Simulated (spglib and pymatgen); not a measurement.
## CdBi12(Cl7O6)2 in Cmmm

```cif
data_Bi24Cd2Cl28O24
_chemical_formula_sum 'Cd2 Bi24 Cl28 O24'
_space_group_name_H-M_alt 'Cmmm'
_space_group_IT_number 65
_space_group_name_Hall '-C 2 2'
_cell_length_a 5.51467
_cell_length_b 52.68194
_cell_length_c 5.51436
_cell_angle_alpha 90.000
_cell_angle_beta 90.000
_cell_angle_gamma 90.000
loop_
_space_group_symop_operation_xyz
  'x, y, z'
  '-x, -y, -z'
  '-x, -y, z'
  'x, y, -z'
  'x, -y, -z'
  '-x, y, z'
  '-x, y, -z'
  'x, -y, z'
  'x+1/2, y+1/2, z'
  '-x+1/2, -y+1/2, -z'
  '-x+1/2, -y+1/2, z'
  'x+1/2, y+1/2, -z'
  'x+1/2, -y+1/2, -z'
  '-x+1/2, y+1/2, z'
  '-x+1/2, y+1/2, -z'
  'x+1/2, -y+1/2, z'
loop_
_atom_site_label
_atom_site_type_symbol
_atom_site_symmetry_multiplicity
_atom_site_Wyckoff_symbol
_atom_site_fract_x
_atom_site_fract_y
_atom_site_fract_z
_atom_site_occupancy
Cd1 Cd 2 d 0.50000 0.50000 0.50000 1
Bi1 Bi 4 i 0.00000 0.22570 0.00000 1
Bi2 Bi 4 j 0.50000 0.22570 0.50000 1
Bi3 Bi 4 i 0.00000 0.07940 0.00000 1
Bi4 Bi 4 j 0.50000 0.07940 0.50000 1
Bi5 Bi 4 i 0.00000 0.37220 0.00000 1
Bi6 Bi 4 j 0.50000 0.37160 0.50000 1
Cl1 Cl 4 i 0.00000 0.30050 0.00000 1
Cl2 Cl 4 j 0.50000 0.30050 0.50000 1
Cl3 Cl 4 i 0.00000 0.44480 0.00000 1
Cl4 Cl 4 j 0.50000 0.44800 0.50000 1
Cl5 Cl 4 i 0.00000 0.15400 0.00000 1
Cl6 Cl 4 j 0.50000 0.15400 0.50000 1
Cl7 Cl 2 c 0.00000 0.50000 0.50000 1
Cl8 Cl 2 a 0.00000 0.00000 0.00000 1
O1 O 16 r 0.24810 0.10380 0.25180 1
O2 O 8 m 0.25000 0.25000 0.25000 1
```

Problem. How many optical modes are there at Γ, of which symmetry, and which show in IR and Raman spectra?

Solution. Point group mmm, 39 atoms in the primitive cell, 117 modes. Γ = 16Ag + 16B1g + 5B2g + 17B3g + 4Au + 19B1u + 20B2u + 20B3u. Acoustic: B1u + B2u + B3u. IR active: 18B1u + 19B2u + 19B3u. Raman active: 16Ag + 16B1g + 5B2g + 17B3g. Silent: 4Au. (Labels as in phonopy's character tables, standard setting.)

Structure: Materials Project mp-1226996, relaxed with DFT. Worked out with spglib and pymatgen to 0.01 Å.
